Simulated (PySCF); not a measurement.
Computed with PBE-D3(BJ)/def2-TZVP // PBE0-D3(BJ)/def2-TZVP (PySCF 2.14.0). Isolated molecules, 0 K electronic values unless said otherwise. One relaxed conformer stands for a flexible species; it need not be the lowest. 

Reference species (SMILES): `Cl[C]Cl` (excited triplet) (neutral, multiplicity 3).

```yaml
highest_occupied_spin_orbital: -4.63 eV
```

Changed species: `[AlH2][C]Cl` (lower triplet) (X = AlH2, multiplicity 3; the reference has X = chloro, multiplicity 3).

Question: Predict the effect on the highest occupied spin orbital.

Answer: the highest occupied spin orbital drops by 0.56 eV, to -5.19 eV.
